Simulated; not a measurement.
**Whose spectrum is this?**

Method: PBE, independent particles, without spin-orbit coupling, line width 0.1 eV (Gaussian); metals get a typed carrier damping. The response is along the first axis of the cell.

E (eV), Im ε and a bar:
```
     0.00       0.00 
     0.50       0.00 
     1.00       0.00 
     1.50       0.00 
     2.00       0.00 
     2.50       0.00 
     3.00       0.00 
     3.50       0.00 
     4.00       0.00 
     4.50       0.35 #
     5.00       0.81 ##
     5.50       1.04 ###
     6.00       1.99 ######
     6.50       4.46 #############
     7.00       6.62 ####################
     7.50       8.69 ##########################
     8.00       9.92 ##############################
     8.50       6.12 ###################
     9.00       5.82 ##################
     9.50       3.85 ############
    10.00       4.80 ###############
    10.50       4.76 ##############
    11.00       5.87 ##################
    11.50       4.63 ##############
    12.00       5.28 ################
    12.50       5.75 #################
    13.00       5.00 ###############
    13.50       3.46 ##########
    14.00       2.94 #########
```

Problem. Which of these systems gave the spectrum?
A. GaN (F-43m)
B. SrAl2Pt3 (P6/mmm)
C. BN (P6_3/mmc)
D. AlN (P6_3mc)

Solution. D. AlN (P6_3mc): least direct gap 4.21 eV, ε∞ = 4.59 along the first axis, strongest peak along the first axis at 7.96 eV. The others: SrAl2Pt3 (P6/mmm), a metal, with a Drude term, main peak of the conductivity above 1 eV at 7.35 eV; BN (P6_3/mmc), least direct gap 4.66 eV, ε∞ = 4.84 along the first axis, strongest peak along the first axis at 5.71 eV; GaN (F-43m), least direct gap 1.72 eV, ε∞ = 6.09 along the first axis, strongest peak along the first axis at 9.02 eV.

Measured cost of this study's runs, whether or not they are used above (PBE, cutoff 420 eV), on shared hosts:

| run | formula | atoms | k-mesh | dense mesh | hardware | wall time |
| --- | --- | --- | --- | --- | --- | --- |
| SCF and bands | AlN | 4 | 9×9×5 | – | 4 threads of AMD EPYC (Zen 3) | 4.3 s |
| SCF and optical response | AlN | 4 | 9×9×5 | 9×9×5 | 4 threads of AMD EPYC (Zen 3) | 33 s |
| SCF and bands | SrAl2Pt3 | 6 | 5×5×6 | – | 4 threads of Intel Xeon Platinum 8488C (Sapphire Rapids) | 2.7 s |
| SCF and optical response | SrAl2Pt3 | 6 | 5×5×6 | 6×6×6 | 4 threads of Intel Xeon Platinum 8488C (Sapphire Rapids) | 4.5 min |
| SCF and bands | BN | 4 | 11×11×4 | – | 4 threads of Intel Xeon at 2.50GHz (Skylake/Cascade Lake) | 1.8 s |
| SCF and optical response | BN | 4 | 11×11×4 | 12×12×4 | 4 threads of Intel Xeon at 2.50GHz (Skylake/Cascade Lake) | 24 s |
| SCF and bands | GaN | 2 | 9×9×9 | – | 4 threads of Intel Xeon Platinum 8375C at 2.90GHz (Ice Lake) | 0.83 s |
| SCF and optical response | GaN | 2 | 9×9×9 | 14×14×14 | 4 threads of Intel Xeon Platinum 8375C at 2.90GHz (Ice Lake) | 6.5 s |

[Logs are printed without paths, hosts, clocks, repeated set-up lines and the standing remarks that a program may print on its own settings, such as how far it seeks lower states.]
